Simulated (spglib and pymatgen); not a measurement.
NaErF$_{4}$: a form to analyse

Space group P4/mmm (No. 123); a = 3.738 Å, b = 3.738 Å, c = 5.411 Å, α = 90.00°, β = 90.00°, γ = 90.00°

```tsv
atom	site	symmetry	x	y	z
Na	1a	4/mmm	0.0000	0.0000	0.0000
Er	1d	4/mmm	0.5000	0.5000	0.5000
F	4i	2mm.	0.0000	0.5000	0.2687
```

Question: Which reflections appear in the electron diffraction pattern down [101]?

Answer: one of each Friedel pair, out to 0.98 1/Å (kinematic intensities, thin crystal, no double diffraction; above 0.5 % of the strongest):

| hkl | g (1/Å) | d (Å) | I (%) |
|---|---|---|---|
| 010 | 0.268 | 3.738 | 32 |
| 1 0 -1 | 0.325 | 3.075 | 74 |
| 1 1 -1 | 0.421 | 2.375 | 14 |
| 1 -1 -1 | 0.421 | 2.375 | 14 |
| 020 | 0.535 | 1.869 | 100 |
| 1 2 -1 | 0.626 | 1.597 | 26 |
| 1 -2 -1 | 0.626 | 1.597 | 26 |
| 2 0 -2 | 0.650 | 1.538 | 2.1 |
| 2 1 -2 | 0.703 | 1.422 | 8.1 |
| 2 -1 -2 | 0.703 | 1.422 | 8.1 |
| 030 | 0.803 | 1.246 | 6.3 |
| 2 2 -2 | 0.842 | 1.187 | 1.4 |
| 2 -2 -2 | 0.842 | 1.187 | 1.4 |
| 1 3 -1 | 0.866 | 1.155 | 4.0 |
| 1 -3 -1 | 0.866 | 1.155 | 4.0 |
| 3 0 -3 | 0.976 | 1.025 | 10 |

Structure: Materials Project mp-1221036, relaxed with DFT. Worked out with spglib and pymatgen to 0.01 Å.
